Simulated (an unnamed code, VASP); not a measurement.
**K2VCl6: VASP beside the unnamed code**

One calculation is typed for both programs; each brings its own data sets. How far apart do they land? The cell is generated by rule, not measured, and may not be a known phase. The two relaxations start from unlike cells of this crystal (the structure described is the unnamed code's start), so only their ends are compared.

Calculated with the unnamed code; plane waves, with VASP 6.6.1 beside it; LDA.

The structure was built from a prototype and need not be the compound's stable phase.

## 1. The structure

Symmetry: Fm-3m, No. 225, cubic system. Conventional cell: a = 9.857 Å, b = 9.857 Å, c = 9.857 Å, α = 90.00°, β = 90.00°, γ = 90.00°. Nearest to K lie 12 Cl at 3.48 Å. Nearest to V lie 6 Cl at 2.46 Å. Nearest to Cl lie 1 V at 2.46 Å and 4 K at 3.48 Å. Farther neighbours and most contacts between anions are not listed.

Coordinates:

```cif
data_structure
_symmetry_space_group_name_H-M 'P 1'
_symmetry_Int_Tables_number 1
_cell_length_a 6.9696
_cell_length_b 6.9696
_cell_length_c 6.9696
_cell_angle_alpha 60.000
_cell_angle_beta 60.000
_cell_angle_gamma 60.000
_cell_volume 239.39
loop_
_atom_site_label
_atom_site_type_symbol
_atom_site_fract_x
_atom_site_fract_y
_atom_site_fract_z
_atom_site_occupancy
K1 K 0.25000 0.25000 0.25000 1
K2 K 0.75000 0.75000 0.75000 1
V3 V 0.00000 0.00000 0.00000 1
Cl4 Cl 0.24958 0.24958 0.75042 1
Cl5 Cl 0.75042 0.75042 0.24958 1
Cl6 Cl 0.24958 0.75042 0.24958 1
Cl7 Cl 0.75042 0.24958 0.75042 1
Cl8 Cl 0.75042 0.24958 0.24958 1
Cl9 Cl 0.24958 0.75042 0.75042 1
```

## 2. VASP: relaxation of cell and atoms, LDA

The relaxed volume is the usual yardstick between codes: in a stiff, nearly cubic crystal its relative difference is about their pressure difference at one cell divided by the bulk modulus.

Lines of VASP's logs that name or quote its potential files are left out.

INCAR

```
SYSTEM = K2VCl6
PREC = Accurate
ENCUT = 500
EDIFF = 1E-07
NELM = 120
ISMEAR = -1
SIGMA = 0.02
LREAL = .FALSE.
ALGO = Normal
GGA = CA
NBANDS = 45
LASPH = .TRUE.
LORBIT = 11
LWAVE = .FALSE.
LCHARG = .FALSE.
ISIF = 3
IBRION = 2
NSW = 80
EDIFFG = -0.005
GGA_COMPAT = .FALSE.
NELMIN = 4
KPAR = 2
```

POSCAR

```
K2VCl6
1.0
    0.0000000000      4.6545328072      4.6545328072
    4.6545328072      0.0000000000      4.6545328072
    4.6545328072      4.6545328072      0.0000000000
K V Cl
2 1 6
Direct
    0.2500000507      0.2500000507      0.2500000507
    0.7500000507      0.7500000507      0.7500000507
    0.0000000000      0.0000000000      0.0000000000
    0.2439508095      0.2439508095      0.7560491905
    0.7560492920      0.7560492920      0.2439507080
    0.2439508095      0.7560491905      0.2439508095
    0.7560492920      0.2439507080      0.7560492920
    0.7560491905      0.2439508095      0.2439508095
    0.2439507080      0.7560492920      0.7560492920
```

KPOINTS

```
Automatic mesh
0
Gamma
4 4 4
0 0 0
```

The projector-augmented-wave data sets are K_sv, V_sv and Cl (LDA family, release 64).

On the command line:

```
> mpirun -np 2 vasp_std
```

Numbers of over 12 decimals in the logs are rounded to 6 here.

Log:

```text
[banner, memory and clock lines left out]
running    2 mpi-ranks, on    1 nodes
 distrk:  each k-point on    1 cores,    2 groups
 distr:  one band on    1 cores,    1 groups

 POSCAR found type information on POSCAR K V Cl
 POSCAR found :  3 types and       9 ions
 LDA part: xc-table for (Slater(with rela. corr.)+CA(PZ))
 , standard interpolation
 POSCAR, INCAR and KPOINTS ok, starting setup
 FFT: planning ... GRIDC
 FFT: planning ... GRID_SOFT
 FFT: planning ... GRID
 WAVECAR not read
 entering main loop
       N       E                     dE             d eps       ncg     rms          rms(c)
DAV:   1     0.658747104039E+03    0.65875E+03   -0.33324E+04   720   0.145E+03
DAV:   2     0.155202461630E+02   -0.64323E+03   -0.62632E+03   906   0.400E+02
DAV:   3    -0.434062068726E+02   -0.58926E+02   -0.58640E+02   968   0.113E+02
DAV:   4    -0.449273863155E+02   -0.15212E+01   -0.15169E+01   976   0.194E+01
DAV:   5    -0.449880865857E+02   -0.60700E-01   -0.60664E-01  1160   0.277E+00    0.240E+01
DAV:   6    -0.435132804329E+02    0.14748E+01   -0.49927E+01   797   0.354E+01    0.261E+01
DAV:   7    -0.412281883022E+02    0.22851E+01   -0.59872E+01   784   0.466E+01    0.118E+01
DAV:   8    -0.400751074557E+02    0.11531E+01   -0.29141E+00   790   0.910E+00    0.464E+00
DAV:   9    -0.398061175006E+02    0.26899E+00   -0.45413E-01   903   0.423E+00    0.142E+00
DAV:  10    -0.397916430983E+02    0.14474E-01   -0.76877E-02   822   0.144E+00    0.344E-01
DAV:  11    -0.397914394757E+02    0.20362E-03   -0.76253E-03   811   0.569E-01    0.276E-01
DAV:  12    -0.397915928724E+02   -0.15340E-03   -0.74111E-04   947   0.216E-01    0.131E-01
DAV:  13    -0.397914324073E+02    0.16047E-03   -0.99985E-04   781   0.253E-01    0.111E-01
DAV:  14    -0.397914058823E+02    0.26525E-04   -0.89560E-05   800   0.609E-02    0.486E-02
DAV:  15    -0.397913886601E+02    0.17222E-04   -0.32975E-05   831   0.355E-02    0.960E-03
DAV:  16    -0.397913880669E+02    0.59316E-06   -0.47587E-06   894   0.103E-02    0.369E-03
DAV:  17    -0.397913880567E+02    0.10205E-07   -0.17210E-07   659   0.205E-03
   1 F= -.39791388E+02 E0= -.39782139E+02  d E =-.397914E+02
 curvature:   0.00 expect dE= 0.000E+00 dE for cont linesearch  0.000E+00
 trial: gam= 0.00000 g(F)=  0.130E-05 g(S)=  0.509E-04 ort = 0.000E+00 (trialstep = 0.100E+01)
 search vector abs. value=  0.522E-04
 bond charge predicted
       N       E                     dE             d eps       ncg     rms          rms(c)
DAV:   1    -0.397918784814E+02   -0.49041E-03   -0.10722E-02   760   0.693E-01    0.194E-01
DAV:   2    -0.397916989341E+02    0.17955E-03   -0.18917E-03   750   0.379E-01    0.128E-01
DAV:   3    -0.397914377856E+02    0.26115E-03   -0.60551E-04   758   0.226E-01    0.600E-02
DAV:   4    -0.397913939205E+02    0.43865E-04   -0.21573E-04   889   0.881E-02    0.275E-02
DAV:   5    -0.397913937623E+02    0.15816E-06   -0.66811E-06   841   0.143E-02    0.115E-02
DAV:   6    -0.397913934241E+02    0.33822E-06   -0.40593E-06  1030   0.782E-03    0.365E-03
DAV:   7    -0.397913934486E+02   -0.24485E-07   -0.16815E-07   617   0.208E-03
   2 F= -.39791393E+02 E0= -.39782153E+02  d E =-.539187E-05
 trial-energy change:   -0.000005  1 .order   -0.000014   -0.000052    0.000023
 step:   0.5112(harm=  0.6925)  dis= 0.00005  next Energy=   -39.791400 (dE=-0.121E-04)
 bond charge predicted
       N       E                     dE             d eps       ncg     rms          rms(c)
DAV:   1    -0.397915148826E+02   -0.12146E-03   -0.25757E-03   750   0.340E-01    0.950E-02
DAV:   2    -0.397914726114E+02    0.42271E-04   -0.45278E-04   750   0.186E-01    0.627E-02
DAV:   3    -0.397914094569E+02    0.63154E-04   -0.14389E-04   758   0.110E-01    0.292E-02
DAV:   4    -0.397913990533E+02    0.10404E-04   -0.51290E-05   894   0.428E-02    0.134E-02
DAV:   5    -0.397913990081E+02    0.45166E-07   -0.15927E-06   846   0.699E-03    0.556E-03
DAV:   6    -0.397913989185E+02    0.89616E-07   -0.95519E-07   894   0.386E-03
   3 F= -.39791399E+02 E0= -.39782155E+02  d E =-.108618E-04
 curvature:  -0.23 expect dE=-0.677E-06 dE for cont linesearch -0.135E-06
 trial: gam=-0.04969 g(F)=  0.198E-05 g(S)=  0.102E-05 ort = 0.559E-05 (trialstep = 0.902E+00)
 search vector abs. value=  0.257E-05
 reached required accuracy - stopping structural energy minimisation
```

From OUTCAR (step 2):

```text
ion  position               nearest neighbor table
   1  0.250  0.250  0.250-
   2  0.750  0.750  0.750-
   3  0.000  0.000  0.000-   5 2.27   7 2.27   9 2.27   4 2.27   8 2.27   6 2.27
   4  0.244  0.244  0.756-   3 2.27
   5  0.756  0.756  0.244-   3 2.27
   6  0.244  0.756  0.244-   3 2.27
   7  0.756  0.244  0.756-   3 2.27
   8  0.756  0.244  0.244-   3 2.27
   9  0.244  0.756  0.756-   3 2.27

  LATTYP: Found a face centered cubic cell.
 ALAT       =     9.3090656144

 Subroutine GETGRP returns: Found 48 space group operations
 (whereof 48 operations were pure point group operations)

The static configuration has the point symmetry O_h .

 Found      8 irreducible k-points:

   k-points           NKPTS =      8   k-points in BZ     NKDIM =      8   number of bands    NBANDS=     45

   dimension x,y,z NGX =    48 NGY =   48 NGZ =   48
   dimension x,y,z NGXF=    96 NGYF=   96 NGZF=   96

   ENCUT  =  500.0 eV  36.75 Ry    6.06 a.u.  12.00 12.00 12.00*2*pi/ulx,y,z

   NELECT =      73.0000    total number of electrons

 k-points in reciprocal lattice and weights: Automatic mesh
   0.00000000  0.00000000  0.00000000       0.016
   0.25000000  0.00000000  0.00000000       0.125
   0.50000000  0.00000000  0.00000000       0.062
   0.25000000  0.25000000  0.00000000       0.094
   0.50000000  0.25000000  0.00000000       0.375
  -0.25000000  0.25000000  0.00000000       0.188
   0.50000000  0.50000000  0.00000000       0.047
  -0.25000000  0.50000000  0.25000000       0.094

 average (electrostatic) potential at core
       1 -33.3896       2 -33.3896       3 -79.7111       4 -96.8070       5 -96.8070
       6 -96.8070       7 -96.8070       8 -96.8070       9 -96.8070

 E-fermi :   2.4767

 k-point     1 :       0.0000    0.0000    0.0000
  band No.  band energies     occupation
    ...
     35       1.0506      2.00000
     36       1.0506      2.00000
     37       2.3663      1.99199
     38       2.3663      1.99199
     39       2.3663      1.99199
     40       5.1117      0.00000
     41       5.1117      0.00000
     42       6.5278      0.00000
     43       7.4664      0.00000
     44       7.5082      0.00000
    ...

 k-point     2 :       0.2500    0.0000    0.0000
  band No.  band energies     occupation
    ...
     33       0.6673      2.00000
     34       0.7582      2.00000
     35       0.7582      2.00000
     36       0.8788      2.00000
     37       2.4641      1.30383
     38       2.5177      0.22804
     39       2.5177      0.22804
     40       4.9335      0.00000
     41       4.9335      0.00000
     42       7.1883      0.00000
    ...

 k-point     3 :       0.5000    0.0000    0.0000
  band No.  band energies     occupation
    ...
     32       0.3931      2.00000
     33       0.3931      2.00000
     34       0.5953      2.00000
     35       0.6542      2.00000
     36       0.6542      2.00000
     37       2.5160      0.24516
     38       2.6222      0.00138
     39       2.6222      0.00138
     40       4.7929      0.00000
     41       4.7929      0.00000
    ...

  Total       -0.0079528     -0.0079528     -0.0079528     -0.0000000     -0.0000000      0.0000000
  in kB       -0.0632081     -0.0632081     -0.0632081     -0.0000000     -0.0000000      0.0000000
  external PRESSURE =      -0.0632081 kB  Pullay stress =       0.0000000 kB

  energy-cutoff  :      500.00
  volume of cell :      201.58
      direct lattice vectors                 reciprocal lattice vectors
     0.000000000  4.653815502  4.653815502    -0.107438724  0.107438724  0.107438724
     4.653815502  0.000000000  4.653815502     0.107438724 -0.107438724  0.107438724
     4.653815502  4.653815502 -0.000000000     0.107438724  0.107438724 -0.107438724

 POSITION                                       TOTAL-FORCE (eV/Angst)
 -----------------------------------------------------------------------------------
      2.32691      2.32691      2.32691         0.000000      0.000000     -0.000000
      6.98072      6.98072      6.98072        -0.000000      0.000000     -0.000000
      0.00000      0.00000      0.00000         0.000000      0.000000     -0.000000
      4.65382      4.65382      2.27055         0.000000      0.000000      0.002613
      4.65382      4.65382      7.03708        -0.000000      0.000000     -0.002613
      4.65382      2.27055      4.65382         0.000000      0.002613     -0.000000
      4.65382      7.03708      4.65382        -0.000000     -0.002613     -0.000000
      2.27055      4.65382      4.65382         0.002613      0.000000     -0.000000
      7.03708      4.65382      4.65382        -0.002613      0.000000     -0.000000
 -----------------------------------------------------------------------------------
    total drift:                               -0.001276     -0.001276     -0.001276

  FREE ENERGIE OF THE ION-ELECTRON SYSTEM (eV)
  ---------------------------------------------------
  free  energy   TOTEN  =       -39.7913989185 eV

  energy  without entropy=      -39.7729102269  energy(sigma->0) =      -39.78215457

 reached required accuracy - stopping structural energy minimisation

 total charge
# of ion       s       p       d       tot
------------------------------------------
    1        1.952   5.556   0.025   7.534
    2        1.952   5.556   0.025   7.534
    3        2.268   6.278   2.915  11.461
    4        1.601   3.508   0.000   5.110
    5        1.601   3.508   0.000   5.110
    6        1.601   3.508   0.000   5.110
    7        1.601   3.508   0.000   5.110
    8        1.601   3.508   0.000   5.110
    9        1.601   3.508   0.000   5.110
--------------------------------------------------
tot         15.780  38.440   2.966  57.186

[... 3 further parts left out ...]
```

CONTCAR:

```
K2VCl6
   1.00000000000000
     0.0000000000000000    4.6538155015465481    4.6538155015465481
     4.6538155015465481    0.0000000000000000    4.6538155015465481
     4.6538155015465481    4.6538155015465481   -0.0000000000000000
  K               V               Cl
     2     1     6
Direct
     0.2500000507000024    0.2500000507000024    0.2500000507000024
     0.7500000507000024    0.7500000507000024    0.7500000507000024
     0.0000000000000000    0.0000000000000000    0.0000000000000000
     0.2439451861759351    0.2439451861759351    0.7560548138240648
     0.7560549153240643    0.7560549153240643    0.2439450846759356
     0.2439451861759351    0.7560548138240648    0.2439451861759351
     0.7560549153240643    0.2439450846759356    0.7560549153240643
     0.7560548138240648    0.2439451861759351    0.2439451861759351
     0.2439450846759356    0.7560549153240643    0.7560549153240643
```

This run has no spin polarisation, so a moment on V, if there is one, isn't seen. Its electron count is odd, so without a moment it is a metal by construction. The k-mesh is coarse for a metal. Oxides and halides of V are often magnetic insulators, and a metal at this level, without U or exact exchange, may be an artefact.

[end of part 1 of 2]

[Lines on the potential files, build, host, timing and source positions are cut from VASP's logs without a mark.]

[Logs are printed without paths, hosts, clocks, repeated set-up lines and the standing remarks that a program may print on its own settings, such as how far it seeks lower states.]

[Hosts, paths, dates, database ids (printed as entryN), source tags and the programs' standing remarks are cut or masked in the printed files.]

[VASP runs that did not converge can be left out without a line of their own.]
